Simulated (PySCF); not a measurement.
Gas-phase reaction: 3 Te(CH₃)₂ → 3 H₂Te + 2 C₃H₆ (propylene)

Method: PySCF energies (xtb for GFN2) plus ideal-gas RRHO corrections (1 bar). † marks an energy on the PBE0/def2-TZVP geometry and frequencies; other levels use their own. MP2 and CCSD(T) freeze the core. All species are closed-shell singlets. Te: scalar-relativistic def2 core potential, no spin-orbit coupling. MP2 isn't extrapolated to the basis-set limit. CCSD(T) isn't extrapolated to the basis-set limit.

```tsv
level	ΔH°(298 K), kJ
BLYP/def2-TZVP†	111
CCSD(T)/def2-SVP†	74
GFN2-xTB	21
HF/def2-TZVP†	87
MP2/def2-SVP†	___
PBE/def2-SVP	___
PBE0/def2-QZVP†	176
PBE0/def2-SVP†	___
PBE0/def2-TZVP	173
ωB97M-V/def2-TZVP†	___
ωB97X-V/def2-TZVP†	175
```

Task: What belongs in the gaps?

Result: 
- MP2/def2-SVP†, ΔH°(298 K), kJ: 117
- PBE/def2-SVP, ΔH°(298 K), kJ: 131
- PBE0/def2-SVP†, ΔH°(298 K), kJ: 136
- ωB97M-V/def2-TZVP†, ΔH°(298 K), kJ: 163
